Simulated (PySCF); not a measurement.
Gas-phase reaction: GaHCl2 + CH2Cl + 3 C3H7 (i-propyl) = GaCl3 + 2 CH3C(CH3)2CH3

Computed with PySCF and rigid-rotor harmonic-oscillator thermochemistry at 1 bar. † marks an energy on the PBE0/def2-TZVP geometry and frequencies; other levels use their own. MP2 freezes the core. 6-31G* has spherical d functions here. Open shells (unrestricted): CH2Cl (multiplicity 2), C3H7 (i-propyl) (multiplicity 2); the rest are closed-shell singlets. B3LYP is the form with VWN-RPA correlation. Ga: all electrons, no relativistic terms. GaHCl2, CH2Cl: computed as isolated molecules; such fragments, hydroxides, amides, oligomers or adducts are transient or little studied in the gas. MP2 isn't extrapolated to the basis-set limit. Warning, point group unlike the PBE0 one: CH2Cl (HF/6-31G*).

```tsv
level	ΔH°(298 K), kJ
B3LYP/def2-TZVP†	-773
BLYP/def2-TZVP†	-739
HF/6-31G*	?
HF/def2-TZVP†	?
MP2/def2-SVP†	?
MP2/def2-TZVPP†	-954
PBE/def2-TZVP†	-803
PBE0/def2-SVP†	?
ωB97X-V/def2-TZVP†	-878
```

Q: Some entries are withheld; supply them.

A: 
- HF/6-31G*, ΔH°(298 K), kJ: -633
- HF/def2-TZVP†, ΔH°(298 K), kJ: -624
- MP2/def2-SVP†, ΔH°(298 K), kJ: -957
- PBE0/def2-SVP†, ΔH°(298 K), kJ: -842
